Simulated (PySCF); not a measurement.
Gas-phase reaction: 3 CH₂NH + 3 C₄H₁₀ (isobutane) ⇌ 3 NH₃ + 5 C₃H₆ (cyclic)

Computed with PySCF and rigid-rotor harmonic-oscillator thermochemistry at 1 bar. † marks an energy on the PBE0/def2-TZVP geometry and frequencies; other levels use their own. MP2 freezes the core. All species are closed-shell singlets. B3LYP is the form with VWN-RPA correlation. CH₂NH: computed as isolated molecules; such fragments, hydroxides, amides, oligomers or adducts are transient or little studied in the gas. MP2 isn't extrapolated to the basis-set limit.

| level | ΔH°(298 K), kJ |
|---|---|
| B3LYP/def2-TZVP† | 269 |
| M06-2X/def2-TZVP† | 213 |
| MP2/def2-SVP† | … |
| MP2/def2-TZVPP† | … |
| PBE/def2-SVP | 267 |
| PBE0/def2-SVP† | 247 |
| PBE0/def2-TZVP | … |

What belongs in the gaps?


- MP2/def2-SVP†, ΔH°(298 K), kJ: 295
- MP2/def2-TZVPP†, ΔH°(298 K), kJ: 240
- PBE0/def2-TZVP, ΔH°(298 K), kJ: 212
